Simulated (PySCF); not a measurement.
Gas-phase reaction: 2 InH + 3 Br₂ = 2 InBr₃ + 2 H

Method: PySCF energies plus ideal-gas RRHO corrections (1 bar). † marks an energy on the PBE0/def2-TZVP geometry and frequencies; other levels use their own. CCSD(T) freezes the core. Open shells (unrestricted): H (multiplicity 2); the rest are closed-shell singlets. In: scalar-relativistic def2 core potential, no spin-orbit coupling. Br: all electrons, no relativistic terms. InH: computed as isolated molecules; such fragments, hydroxides, amides, oligomers or adducts are transient or little studied in the gas. CCSD(T) isn't extrapolated to the basis-set limit; its ΔH°(298 K) is -652.5 kJ in def2-SVP and -609.2 kJ in def2-TZVPP. The harmonic model lacks anharmonicity and excited electronic states, which grow with temperature; levels with a mode under 35 cm⁻¹ are left out. Soft modes under 120 cm⁻¹ make the harmonic entropy rough for InBr₃.

ΔH° and ΔS° at 298 K: BLYP/def2-TZVP† -447 kJ, -171 J/K; CCSD(T)/def2-SVP† -652 kJ, -171 J/K; HF/def2-TZVP† -751 kJ, -171 J/K; PBE0/def2-SVP† -611 kJ, -171 J/K; PBE0/def2-TZVP -601 kJ, -171 J/K.

Task: With the heat capacities included, give log10 K (1 bar) at 500, 1200, 1600, 1800, 2000 K from BLYP/def2-TZVP†, CCSD(T)/def2-SVP†, HF/def2-TZVP†, PBE0/def2-SVP†, PBE0/def2-TZVP.

Result: 
```
T (K)  BLYP/def2-TZVP†  CCSD(T)/def2-SVP†  HF/def2-TZVP†  PBE0/def2-SVP†  PBE0/def2-TZVP
-----  ---------------  -----------------  -------------  --------------  --------------
500               38.0               59.4           69.7            55.1            54.0
1200              11.6               20.5           24.8            18.7            18.3
1600               7.1               13.8           17.0            12.4            12.1
1800               5.6               11.5           14.4            10.3            10.0
2000               4.4                9.8           12.3             8.7             8.4
```
